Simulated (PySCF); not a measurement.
H2ClFS2Si (SMILES F[Si](S)(S)Cl), singlet, geometry from GFN2-xTB; HF/6-31G, IEF-PCM(water) (PySCF).

PySCF was given this input:
```python
from pyscf import gto, scf, solvent

mol = gto.M(
    atom='''
F     0.199263   -0.735212   -1.651532
Si   -0.008087   -0.129330   -0.179791
S    -0.925062    1.765005   -0.592396
S     1.932889    0.048444    0.715295
Cl   -1.133345   -1.385227    0.882396
H    -0.993747    2.172494    0.668098
H     2.455233    0.788709   -0.254332
''',
    basis='6-31g',
    charge=0,
    spin=0,
    verbose=4,
)

mf = scf.RHF(mol)
mf = mf.PCM()
mf.with_solvent.method = 'IEF-PCM'
mf.with_solvent.eps = 78.3553
mf.kernel()
```

What does PySCF print? Leave out banner, timings and long lists.


```
PySCF version 2.14.0

[INPUT] verbose = 4
[INPUT] num. atoms = 7
[INPUT] num. electrons = 74
[INPUT] charge = 0
[INPUT] spin (= nelec alpha-beta = 2S) = 0
[INPUT] symmetry False subgroup None
[INPUT] Mole.unit = angstrom
[INPUT] Symbol           X                Y                Z      unit          X                Y                Z       unit  Magmom
[INPUT]  1 F      0.199263000000  -0.735212000000  -1.651532000000 AA    0.376552496759  -1.389349323494  -3.120943165955 Bohr   0.0
[INPUT]  2 Si    -0.008087000000  -0.129330000000  -0.179791000000 AA   -0.015282215169  -0.244398279690  -0.339755749662 Bohr   0.0
[INPUT]  3 S     -0.925062000000   1.765005000000  -0.592396000000 AA   -1.748113828242   3.335376058488  -1.119466197288 Bohr   0.0
[INPUT]  4 S      1.932889000000   0.048444000000   0.715295000000 AA    3.652630839184   0.091545892378   1.351711648271 Bohr   0.0
[INPUT]  5 Cl    -1.133345000000  -1.385227000000   0.882396000000 AA   -2.141711654645  -2.617699650353   1.667486773412 Bohr   0.0
[INPUT]  6 H     -0.993747000000   2.172494000000   0.668098000000 AA   -1.877909667108   4.105418667261   1.262522244370 Bohr   0.0
[INPUT]  7 H      2.455233000000   0.788709000000  -0.254332000000 AA    4.639717941994   1.490444001980  -0.480617824713 Bohr   0.0

nuclear repulsion = 446.106483311608
number of shells = 37
number of NR pGTOs = 214
number of NR cGTOs = 65
basis = 6-31g
ecp = {}

******** <class 'pyscf.solvent._attach_solvent.PCMRHF'> ********
method = PCMRHF
initial guess = minao
damping factor = 0
level_shift factor = 0
DIIS = <class 'pyscf.scf.diis.CDIIS'>
diis_start_cycle = 1
diis_space = 8
diis_damp = 0
SCF conv_tol = 1e-09
SCF conv_tol_grad = None
SCF max_cycles = 50
direct_scf = True
direct_scf_tol = 1e-13
******** <class 'pyscf.solvent.pcm.PCM'> (In testing) ********

WARN: PCM is an experimental feature. It is still in testing.
Features and APIs may be changed in the future.

lebedev_order = 29 (302 grids per sphere)
eps = 78.3553
frozen = False
Set gradient conv threshold to 3.16228e-05
Initial guess from minao.
PCM E_diel = -0.000303005790196623
Solvent Energy = -0.000303005790196623
init E= -1644.67570918867
  HOMO = -0.297768558201307  LUMO = 0.0672783372546486  gap/eV = 9.93343
PCM E_diel = -0.0291048850579942
Solvent Energy = -0.0291048850579942
cycle= 1 E= -1643.90775975832  delta_E= 0.768  |g|= 0.536  |ddm|= 2.63
  HOMO = -0.405168268363934  LUMO = 0.0496846118364567  gap/eV = 12.37718
PCM E_diel = -0.0173009150386667
Solvent Energy = -0.0173009150386667
cycle= 2 E= -1643.98751940404  delta_E= -0.0798  |g|= 0.269  |ddm|= 1.11
  HOMO = -0.402680334234752  LUMO = 0.0833271366710191  gap/eV = 13.22494
PCM E_diel = -0.018341095361158
Solvent Energy = -0.018341095361158
cycle= 3 E= -1644.00039253051  delta_E= -0.0129  |g|= 0.0449  |ddm|= 0.259
  HOMO = -0.401058764355671  LUMO = 0.0948698960730523  gap/eV = 13.49491
PCM E_diel = -0.0180639859180929
Solvent Energy = -0.0180639859180929
cycle= 4 E= -1644.00104654637  delta_E= -0.000654  |g|= 0.0105  |ddm|= 0.0807
  HOMO = -0.40035418687589  LUMO = 0.0953477072295357  gap/eV = 13.48874
PCM E_diel = -0.0179065470157288
Solvent Energy = -0.0179065470157288
cycle= 5 E= -1644.00112042891  delta_E= -7.39e-05  |g|= 0.00239  |ddm|= 0.0331
  HOMO = -0.400956655843905  LUMO = 0.0950908672846635  gap/eV = 13.49814
PCM E_diel = -0.0178886585029892
Solvent Energy = -0.0178886585029892
cycle= 6 E= -1644.00112503761  delta_E= -4.61e-06  |g|= 0.000523  |ddm|= 0.0095
  HOMO = -0.400888116941089  LUMO = 0.095260108723247  gap/eV = 13.50088
PCM E_diel = -0.0178817174388111
Solvent Energy = -0.0178817174388111
cycle= 7 E= -1644.00112524716  delta_E= -2.1e-07  |g|= 0.000107  |ddm|= 0.00194
  HOMO = -0.400887942942875  LUMO = 0.0952600167241417  gap/eV = 13.50087
PCM E_diel = -0.0178796424677161
Solvent Energy = -0.0178796424677161
cycle= 8 E= -1644.00112525672  delta_E= -9.55e-09  |g|= 1.97e-05  |ddm|= 0.000405
  HOMO = -0.400892238459041  LUMO = 0.0952576983372508  gap/eV = 13.50093
PCM E_diel = -0.0178794353288776
Solvent Energy = -0.0178794353288776
cycle= 9 E= -1644.001125257  delta_E= -2.82e-10  |g|= 7.06e-06  |ddm|= 5.89e-05
  HOMO = -0.400890862760213  LUMO = 0.0952578929777723  gap/eV = 13.50090
PCM E_diel = -0.01787938110236
Solvent Energy = -0.01787938110236
Extra cycle  E= -1644.00112525704  delta_E= -4.14e-11  |g|= 3.16e-06  |ddm|= 2.06e-05
converged SCF energy = -1644.00112525704
```
